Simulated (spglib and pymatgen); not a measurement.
## CaCdPt structure problem

An unreduced description of a crystal follows.

```yaml
crystal:
  lattice:
    - [-3.59841, 1.72234, -8.69332]
    - [0.44420, -7.51184, -3.80473]
    - [0.01732, -3.85840, 7.61983]
  atoms:
    - { symbol: Ca, position: [0.91300, 0.20847, 0.33220] }
    - { symbol: Ca, position: [0.41300, 0.70847, 0.97830] }
    - { symbol: Ca, position: [0.84326, 0.77821, 0.76246] }
    - { symbol: Ca, position: [0.34326, 0.27821, 0.40856] }
    - { symbol: Cd, position: [0.73532, 0.88615, 0.04043] }
    - { symbol: Cd, position: [0.52094, 0.60053, 0.70033] }
    - { symbol: Cd, position: [0.23532, 0.38615, 0.91471] }
    - { symbol: Cd, position: [0.02094, 0.10053, 0.82605] }
    - { symbol: Pt, position: [0.61949, 0.00198, 0.23325] }
    - { symbol: Pt, position: [0.63677, 0.48470, 0.50751] }
    - { symbol: Pt, position: [0.13677, 0.98470, 0.25053] }
    - { symbol: Pt, position: [0.11949, 0.50198, 0.49023] }
```

Problem. Determine the space group and list the independent atoms.

Solution. Orthorhombic, point group mmm, Pearson symbol oP12; the primitive cell holds 12 atoms. Sites, in one of the equivalent choices of origin:

Space group Pnma (No. 62); a = 7.250 Å, b = 4.306 Å, c = 8.541 Å, α = β = γ = 90.00°

```
atom  site  symmetry       x       y       z
----  ----  --------  ------  ------  ------
Ca      4c       .m.  0.0349  0.2500  0.3230
Cd      4c       .m.  0.1428  0.2500  0.9371
Pt      4c       .m.  0.2414  0.7500  0.1285
```

Structure: Materials Project mp-1103046, relaxed with DFT. (spglib and pymatgen; tolerance 0.01 Å.)
